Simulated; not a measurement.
# Gate voltage at the highest density: 2H-MoSSe under 2H-WSe2, AA'

A layer charged from two gates alike needs a voltage that grows with the carrier density; the slope is e over the total capacitance.

Set-up. Plane waves with PAW datasets (the program's set soft_2), PBE-D3(BJ); isolated slab, charged sheets 6 Å from the outer atoms behind model barriers, atoms held, Fermi-Dirac smearing of 0.02585 eV. The voltage is that of the gates (their mean) against the layer's Fermi level, from the uncharged case, which has a gap of 0.70 eV.

```tsv
run	added electrons (10¹³ per cm²)	gate voltage (V)
run 1	0.50	0.57
run 2	2.00	1.34
run 3	6.00	?
```

Q: Estimate the withheld value from the rows shown.

Two rows fix a line: slope = (1.34 − 0.57) / (2.00 − 0.50) = 0.5133, intercept 0.3134. The capacitance is 1.602/0.5133 = 3.12 µF/cm², against 2.95 µF/cm² for plates 6 Å apart in vacuum on both sides; it is the larger, as where the added charge has its centre outside the outer atoms (not examined here). The intercept is mostly the shift of the Fermi level from inside the gap to the band edge. At 6.00 it gives 0.5133 × 6.00 + 0.3134 = 3.39 V, beyond the rows fitted. Rounding of the rows alone allows about ±0.032 V there; two rows can't show whether the line holds.

The run itself gives 3.22 V: a miss of −0.17 V, or 5.3 % of the value. The capacitance rises towards the highest density.

Caveats: The gates are model sheets, not atoms, and low densities sample few k-points. Spin-orbit coupling is left out, which changes the bands of elements this heavy.

Wall times in the study that this comes from, which may hold more runs than are used here (PBE-D3(BJ), MoWSe3S, 6 atoms, cutoff 420 eV), all on 4 threads of Arm Neoverse V1, shared host:

| run | charge | k-mesh | wall time |
| --- | --- | --- | --- |
| cell relaxation | 0 | 12×12×1 | 2.1 min |
| SCF, bands and DOS | 0 | 54×54×1 | 5.9 min |
| SCF | -0.00457 | 54×54×1 | 6.2 min |
| SCF | +0.00457 | 54×54×1 | 6.4 min |
| SCF | -0.018282 | 54×54×1 | 6.1 min |
| SCF | +0.018282 | 54×54×1 | 6.6 min |
| SCF, bands and DOS | -0.054846 | 54×54×1 | 5.8 min |
| SCF, bands and DOS | +0.054846 | 54×54×1 | 7.4 min |

[Logs are printed without paths, hosts, clocks, repeated set-up lines and the standing remarks that a program may print on its own settings, such as how far it seeks lower states.]
